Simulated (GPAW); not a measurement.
**How the functional moves the magnetism of 1 ML Cr on Ir(111), hcp site, 2 substrate layers**

How far do the magnetic results of 1 ML Cr on Ir(111), hcp site, 2 substrate layers hang on the functional?

Program: GPAW 26.7.0. Level of theory: several functionals; plane waves with GPAW's PAW setups, scalar-relativistic. Results are calculated unless marked as measured.

Most raw output is cut from this account.

**1. The starting structure**

The cell holds 3 atoms: 2 Ir and 1 Cr. Cell: a = 2.709 Å, b = 2.709 Å, c = 18.332 Å, α = 90.0°, β = 90.0°, γ = 120.0°. pseudomorphic film on the substrate's lattice, hard-sphere layer spacings, unrelaxed, 14 A of vacuum. Vacuum lies along c.

As a file:

```cif
data_structure
_symmetry_space_group_name_H-M 'P 1'
_symmetry_Int_Tables_number 1
_cell_length_a 2.7091
_cell_length_b 2.7091
_cell_length_c 18.3319
_cell_angle_alpha 90.000
_cell_angle_beta 90.000
_cell_angle_gamma 120.000
_cell_volume 116.51
loop_
_atom_site_label
_atom_site_type_symbol
_atom_site_fract_x
_atom_site_fract_y
_atom_site_fract_z
_atom_site_occupancy
Ir1 Ir 0.00000 0.00000 0.38185 1
Ir2 Ir 0.66667 0.33333 0.50251 1
Cr3 Cr 0.00000 0.00000 0.61815 1
```

**2. Set 1 (LDA), start ferro +**

Each set takes another functional on the same cell and mesh.

order1.py

```python
import json
import numpy as np
from ase import Atoms
from ase.parallel import paropen, parprint
from gpaw import GPAW

atoms = Atoms(['Ir', 'Ir', 'Cr'],
    cell=[[2.709068, 0.0, 0.0],
         [-1.354534, 2.346121, 0.0],
         [0.0, 0.0, 18.331949]],
    scaled_positions=[[0.0, 0.0, 0.381847],
         [0.666667, 0.333333, 0.502508],
         [0.0, 0.0, 0.618153]],
    pbc=True,
    magmoms=[0.0, 0.0, 2.5])
atoms.calc = GPAW(mode={'name': 'pw', 'ecut': 550},
    xc='LDA',
    kpts={'size': (12, 12, 1), 'gamma': True},
    occupations={'name': 'fermi-dirac', 'width': 0.15},
    convergence={'density': 0.001, 'energy': 1e-05},
    maxiter=200,
    symmetry={'tolerance': 1e-4},
    txt='order1.txt')
e = atoms.get_potential_energy(force_consistent=True)
res = {'free_energy': e, 'energy_sigma0': atoms.get_potential_energy(), 'fermi_energy': atoms.calc.get_fermi_level()}
res['moments'] = atoms.get_magnetic_moments().tolist()
res['total'] = atoms.get_magnetic_moment()
parprint('site moments (muB):', np.round(res['moments'], 3))
parprint(f"total moment: {res['total']:.3f} muB")
parprint(f'free energy: {e:.6f} eV')
atoms.calc.write('order1.gpw')
with paropen('results.json', 'w') as f:
    json.dump(res, f)
```

Launch:

```console
> OMP_NUM_THREADS=1 mpirun -n 2 gpaw python order1.py > order1.log
```

It took 2 min on 2 MPI ranks of Arm Neoverse N1, shared host; peak memory 0.48 GiB; 3.9 min of CPU time.

Spin moment in the augmentation sphere by atom:

```tsv
atom	spin moment in the augmentation sphere (μB)
Ir1	-0.0001
Ir2	0.0000
Cr3	0.0002
```

This step gave:

```yaml
final_state: non-magnetic
```

After 27 cycles the seed has died away: no moment is left.

**3. Set 1 (LDA), start antiferro q=(0,1/2,0) +-**

The second start gives the energy difference between the two end states, the quantity that is followed from set to set. Its q is in fractions of the reciprocal vectors of the first run's cell.

order2.py

```python
import json
import numpy as np
from ase import Atoms
from ase.parallel import paropen, parprint
from gpaw import GPAW

atoms = Atoms(['Ir', 'Ir', 'Ir', 'Ir', 'Cr', 'Cr'],
    cell=[[2.709068, 0.0, 0.0],
         [-2.709068, 4.692242, 0.0],
         [0.0, 0.0, 18.331949]],
    scaled_positions=[[0.0, 0.0, 0.381847],
         [0.0, 0.5, 0.381847],
         [0.666667, 0.1666665, 0.502508],
         [0.666667, 0.6666665, 0.502508],
         [0.0, 0.0, 0.618153],
         [0.0, 0.5, 0.618153]],
    pbc=True,
    magmoms=[0.0, 0.0, 0.0, 0.0, 2.5, -2.5])
atoms.calc = GPAW(mode={'name': 'pw', 'ecut': 550},
    xc='LDA',
    kpts={'size': (12, 6, 1), 'gamma': True},
    occupations={'name': 'fermi-dirac', 'width': 0.15},
    convergence={'density': 0.001, 'energy': 1e-05},
    maxiter=200,
    symmetry={'tolerance': 1e-4},
    txt='order2.txt')
e = atoms.get_potential_energy(force_consistent=True)
res = {'free_energy': e, 'energy_sigma0': atoms.get_potential_energy(), 'fermi_energy': atoms.calc.get_fermi_level()}
res['moments'] = atoms.get_magnetic_moments().tolist()
res['total'] = atoms.get_magnetic_moment()
parprint('site moments (muB):', np.round(res['moments'], 3))
parprint(f"total moment: {res['total']:.3f} muB")
parprint(f'free energy: {e:.6f} eV')
atoms.calc.write('order2.gpw')
with paropen('results.json', 'w') as f:
    json.dump(res, f)
```

Launch:

```console
> OMP_NUM_THREADS=1 mpirun -n 2 gpaw python order2.py > order2.log
```

It took 22 min on 2 MPI ranks; peak memory 1 GiB.

Spin moment in the augmentation sphere by atom:

```tsv
atom	spin moment in the augmentation sphere (μB)
Ir1	0.02
Ir2	-0.02
Ir3	-0.02
Ir4	0.02
Cr5	1.97
Cr6	-1.97
```

This step gave:

| Property | Result |
| --- | --- |
| magnetization | 0 μB |
| final state | antiferromagnetic |

This start lies -58.8 meV a seeded atom from the first; its largest moment is 1.97 μB.

**4. Set 2 (revPBE), start ferro +**

order1.py is the script of step 2 with these lines changed:

```diff
@@ -16,3 +16,3 @@
 atoms.calc = GPAW(mode={'name': 'pw', 'ecut': 550},
-    xc='LDA',
+    xc='revPBE',
     kpts={'size': (12, 12, 1), 'gamma': True},
```

Launch:

```console
> OMP_NUM_THREADS=1 mpirun -n 2 gpaw python order1.py > order1.log
```

Elapsed: 3.5 min, on 2 MPI ranks; peak memory 0.5 GiB.

This step gave:

| Quantity | Value |
| --- | --- |
| final state | non-magnetic |

After 46 cycles the seed has died away: no moment is left.

**5. Set 2 (revPBE), start antiferro q=(0,1/2,0) +-**

order2.py is the script of step 3 with these lines changed:

```diff
@@ -19,3 +19,3 @@
 atoms.calc = GPAW(mode={'name': 'pw', 'ecut': 550},
-    xc='LDA',
+    xc='revPBE',
     kpts={'size': (12, 6, 1), 'gamma': True},
```

Launch:

```console
> OMP_NUM_THREADS=1 mpirun -n 2 gpaw python order2.py > order2.log
```

Run time: 20 min. Hardware: 2 MPI ranks; peak memory 1 GiB; 39 min of CPU time.

Read from the output:

```
magnetization  : 0 μB
final state    : antiferromagnetic
largest moment : 2.591 μB
```

This start lies -238.2 meV a seeded atom from the first, a change of -179.5 meV since set 1; its largest moment is 2.59 μB.

**6. Set 3 (PBE), start ferro +**

order1.py is the script of step 4 with these lines changed:

```diff
@@ -16,3 +16,3 @@
 atoms.calc = GPAW(mode={'name': 'pw', 'ecut': 550},
-    xc='revPBE',
+    xc='PBE',
     kpts={'size': (12, 12, 1), 'gamma': True},
```

Launch:

```console
> OMP_NUM_THREADS=1 mpirun -n 2 gpaw python order1.py > order1.log
```

Wall time 2.4 min (2 MPI ranks); peak memory 0.5 GiB; 4.7 min of CPU time.

Numbers from this step:

```
final state : non-magnetic
```

After 31 cycles the seed has died away: no moment is left.

**7. Set 3 (PBE), start antiferro q=(0,1/2,0) +-**

order2.py is the script of step 5 with these lines changed:

```diff
@@ -19,3 +19,3 @@
 atoms.calc = GPAW(mode={'name': 'pw', 'ecut': 550},
-    xc='revPBE',
+    xc='PBE',
     kpts={'size': (12, 6, 1), 'gamma': True},
```

Launch:

```console
> OMP_NUM_THREADS=1 mpirun -n 2 gpaw python order2.py > order2.log
```

Wall time 17 min (2 MPI ranks); peak memory 1 GiB.

Read from the output:

- magnetization: 0 μB
- final state: antiferromagnetic
- largest moment: 2.485 μB

This start lies -192.4 meV a seeded atom from the first, a change of +45.8 meV since set 2; its largest moment is 2.48 μB.

**8. Set 4 (RPBE), start ferro +**

order1.py is the script of step 6 with these lines changed:

```diff
@@ -16,3 +16,3 @@
 atoms.calc = GPAW(mode={'name': 'pw', 'ecut': 550},
-    xc='PBE',
+    xc='RPBE',
     kpts={'size': (12, 12, 1), 'gamma': True},
```

Launch:

```console
> OMP_NUM_THREADS=1 mpirun -n 2 gpaw python order1.py > order1.log
```

Run time: 2.9 min. Hardware: 2 MPI ranks; peak memory 0.5 GiB.

This step gave:

| Item | Value |
| --- | --- |
| final state | non-magnetic |

After 38 cycles the seed has died away: no moment is left.

**9. Set 4 (RPBE), start antiferro q=(0,1/2,0) +-**

order2.py is the script of step 7 with these lines changed:

```diff
@@ -19,3 +19,3 @@
 atoms.calc = GPAW(mode={'name': 'pw', 'ecut': 550},
-    xc='PBE',
+    xc='RPBE',
     kpts={'size': (12, 6, 1), 'gamma': True},
```

Launch:

```console
> OMP_NUM_THREADS=1 mpirun -n 2 gpaw python order2.py > order2.log
```

The job ended after 18 min (2 MPI ranks; peak memory 1 GiB).

This step gave:

```yaml
magnetization: 0 μB
final_state: antiferromagnetic
largest_moment: 2.620 μB
```

This start lies -252.9 meV a seeded atom from the first, a change of -60.5 meV since set 3; its largest moment is 2.62 μB.

**10. Set 5 (TPSS), start ferro +**

order1.py is the script of step 8 with these lines changed:

```diff
@@ -16,3 +16,3 @@
 atoms.calc = GPAW(mode={'name': 'pw', 'ecut': 550},
-    xc='RPBE',
+    xc='TPSS',
     kpts={'size': (12, 12, 1), 'gamma': True},
@@ -21,2 +21,3 @@
     maxiter=200,
+    eigensolver='davidson',
     symmetry={'tolerance': 1e-4},
```

Launch:

```console
> OMP_NUM_THREADS=1 mpirun -n 2 gpaw python order1.py > order1.log
```

It took 7.9 min on 2 MPI ranks; peak memory 0.8 GiB.

The run was cut off at its time limit.

It was cut off while still iterating. More time helps where the residual falls; where it has stalled, the mixing must change.

**11. Set 5 (TPSS), start antiferro q=(0,1/2,0) +-**

order2.py is the script of step 9 with these lines changed:

```diff
@@ -19,3 +19,3 @@
 atoms.calc = GPAW(mode={'name': 'pw', 'ecut': 550},
-    xc='RPBE',
+    xc='TPSS',
     kpts={'size': (12, 6, 1), 'gamma': True},
@@ -24,2 +24,3 @@
     maxiter=200,
+    eigensolver='davidson',
     symmetry={'tolerance': 1e-4},
```

Launch:

```console
> OMP_NUM_THREADS=1 mpirun -n 2 gpaw python order2.py > order2.log
```

Elapsed: 8.6 min, on 2 MPI ranks; peak memory 1.4 GiB.

The run was cut off at its time limit.

It was cut off while still iterating. More time helps where the residual falls; where it has stalled, the mixing must change.

**12. Side by side**

List, by row:

```tsv
set	functional	state from the first start	state from the second start	second less first (meV a seeded atom)	moment, first (μB)	moment, second (μB)	CPU time (s)
1	LDA	non-magnetic	antiferromagnetic	-58.77	1.68e-4	1.966	2864
2	revPBE	non-magnetic	antiferromagnetic	-238.2	9.07e-4	2.591	2761
3	PBE	non-magnetic	antiferromagnetic	-192.4	9.67e-4	2.485	2353
4	RPBE	non-magnetic	antiferromagnetic	-252.9	8.18e-4	2.62	2483
```

**13. Outcome**

```
range of the moment in the table, second start : 1.97 to 2.62 μB
range of CPU time                              : 39 min to 48 min
range of the energy difference                 : -253 to -58.8 meV a seeded atom
```

In words: For the second start the functionals give moments from 1.97 to 2.62 μB and energy differences from -253 to -58.8 meV a seeded atom, a spread that no finer setting would remove; all use the same cell, so differences in their own lattice constants don't enter. The second start ends lower on every set of the table. Set 5 gave no pair of finished runs and is missing from the table.

[Logs and program files are shortened in this print: banners, set-up blocks, solver, clock and traceback lines can be left out without a mark of their own.]

[Logs are printed without paths, hosts, clocks, repeated set-up lines and the standing remarks that a program may print on its own settings, such as how far it seeks lower states.]

[Hosts, paths, dates, database ids (printed as entryN), source tags and the programs' standing remarks are cut or masked in the printed files.]

[Where a cell is said to come from a database of computed structures, the database is the Materials Project.]
